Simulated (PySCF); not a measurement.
Gas-phase reaction: ZrCl3OH + 2 O2 + H2 = ZrO2 + 3 HOCl

Computed with PySCF and rigid-rotor harmonic-oscillator thermochemistry at 1 bar. S°(298 K) at PBE0/def2-TZVP differs from the NASA 1993 table for ZrO2 (-6 J/mol/K); whether the harmonic model or the table's entry is off was not settled. † marks an energy on the PBE0/def2-TZVP geometry and frequencies. CCSD(T) freezes the core. Open shells (unrestricted): O2 (multiplicity 3); the rest are closed-shell singlets. B3LYP is the form with VWN-RPA correlation. Zr: scalar-relativistic def2 core potential, no spin-orbit coupling. ZrCl3OH: computed as isolated molecules; such fragments, hydroxides, amides, oligomers or adducts are transient or little studied in the gas. CCSD(T) isn't extrapolated to the basis-set limit; its ΔH°(298 K) is 649.9 kJ in def2-SVP and 528.1 kJ in def2-TZVPP. The harmonic model lacks anharmonicity and excited electronic states, which grow with temperature; levels with a mode under 35 cm⁻¹ are left out. Soft modes under 120 cm⁻¹ make the harmonic entropy rough for ZrCl3OH. Warning, large T1 diagnostic: ZrO2 (CCSD(T)/def2-SVP†).

ΔH° and ΔS° at 298 K: B3LYP/def2-TZVP† 546 kJ, 53 J/K; BLYP/def2-TZVP† 507 kJ, 53 J/K; CCSD(T)/def2-SVP† 650 kJ, 53 J/K; HF/def2-TZVP† 828 kJ, 53 J/K.

Task: With the heat capacities included, give log10 K (1 bar) at 800, 1000, 1200, 2000, 2500 K from B3LYP/def2-TZVP†, BLYP/def2-TZVP†, CCSD(T)/def2-SVP†, HF/def2-TZVP†.

Result: 
```json
[
 {"T (K)": "800", "B3LYP/def2-TZVP†": "-33.6", "BLYP/def2-TZVP†": "-31.1", "CCSD(T)/def2-SVP†": "-40.4", "HF/def2-TZVP†": "-52.0"},
 {"T (K)": "1000", "B3LYP/def2-TZVP†": "-26.7", "BLYP/def2-TZVP†": "-24.7", "CCSD(T)/def2-SVP†": "-32.1", "HF/def2-TZVP†": "-41.4"},
 {"T (K)": "1200", "B3LYP/def2-TZVP†": "-22.2", "BLYP/def2-TZVP†": "-20.5", "CCSD(T)/def2-SVP†": "-26.7", "HF/def2-TZVP†": "-34.4"},
 {"T (K)": "2000", "B3LYP/def2-TZVP†": "-13.2", "BLYP/def2-TZVP†": "-12.2", "CCSD(T)/def2-SVP†": "-15.9", "HF/def2-TZVP†": "-20.5"},
 {"T (K)": "2500", "B3LYP/def2-TZVP†": "-10.5", "BLYP/def2-TZVP†": "-9.7", "CCSD(T)/def2-SVP†": "-12.7", "HF/def2-TZVP†": "-16.4"}
]
```
